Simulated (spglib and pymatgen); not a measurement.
# Na(MoSe)₃ in P6₃/m

```cif
data_Mo6Na2Se6
_chemical_formula_sum 'Na2 Mo6 Se6'
_space_group_name_H-M_alt 'P63/m'
_space_group_IT_number 176
_space_group_name_Hall '-P 6c'
_cell_length_a 8.87796
_cell_length_b 8.87796
_cell_length_c 4.52226
_cell_angle_alpha 90.000
_cell_angle_beta 90.000
_cell_angle_gamma 120.000
loop_
_atom_site_label
_atom_site_type_symbol
_atom_site_symmetry_multiplicity
_atom_site_Wyckoff_symbol
_atom_site_fract_x
_atom_site_fract_y
_atom_site_fract_z
_atom_site_occupancy
Na1 Na 2 c 0.33333 0.66667 0.25000 1
Mo1 Mo 6 h 0.02552 0.18469 0.25000 1
Se1 Se 6 h 0.36581 0.31623 0.25000 1
```

Question: What layers does a cut along (001) meet, and what is the surface unit cell?

Answer: Surface mesh 8.878 Å × 8.878 Å, angle 120.0°, area 68.26 Å². The stacking repeats (up to a lateral shift) every 4.522 Å. Layers (atoms within 0.1 Å grouped), per mesh:

```csv
layer,height (Å),atoms,gap to next (Å)
1,0.00,Mo3 Na Se3,2.26
2,2.26,Mo3 Na Se3,2.26
```

Coordinates from mp-1103846 of the Materials Project (computed, not measured). Analysis: spglib and pymatgen, 0.01 Å.
